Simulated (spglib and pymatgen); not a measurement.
**Tb7NiI12: a form to analyse**

A powder of Tb7NiI12 is trigonal.

Simulated powder pattern, Cu Kα, λ = 1.54184 Å (kinematic, ideal powder, no thermal factors, no anomalous dispersion; the 18 strongest lines at most, above 1 %, up to 2θ = 90°):

```tsv
2θ (°)	I/Imax (%)
10.59	8.3
11.34	24
25.20	12
27.67	11
29.16	100
30.02	6.2
33.47	5.9
34.23	6.6
36.17	7.0
41.69	35
41.74	35
51.64	5.3
51.73	17
60.32	4.5
60.47	11
68.49	12
68.55	12
76.16	8.2
```

Question: Index the lines and give the lattice centring and cell parameters.

Answer: Centring R, a = 15.605 Å, b = 15.605 Å, c = 10.619 Å, α = 90.00°, β = 90.00°, γ = 120.00°. Lines: 10.59° (1 0 -1 1), 11.34° (1 1 -2 0), 25.20° (1 3 -4 1)+(4 -3 -1 1), 27.67° (2 -1 -1 3)+(1 1 -2 3), 29.16° (4 -1 -3 2)+(3 1 -4 2), 30.02° (3 2 -5 1)+(5 -2 -3 1), 33.47° (2 3 -5 2)+(5 -3 -2 2), 34.23° (0 5 -5 1), 36.17° (2 4 -6 1)+(6 -4 -2 1), 41.69° (1 3 -4 4)+(4 -3 -1 4), 41.74° (5 2 -7 0)+(2 5 -7 0), 51.64° (0006), 51.73° (2 6 -8 2)+(8 -6 -2 2), 60.32° (9 -6 -3 3)+(6 3 -9 3), 60.47° (8 -2 -6 4)+(6 2 -8 4), 68.49° (5 2 -7 6)+(7 -5 -2 6), 68.55° (9 1 -10 2)+(11 -6 -5 2), 76.16° (6 5 -11 4)+(10 -9 -1 4). The structure behind the pattern has space group R-3, hexagonal axes (No. 148); the lines alone need not fix it.

Structure: Materials Project mp-1106228, relaxed with DFT. Analysis: spglib and pymatgen, 0.01 Å.
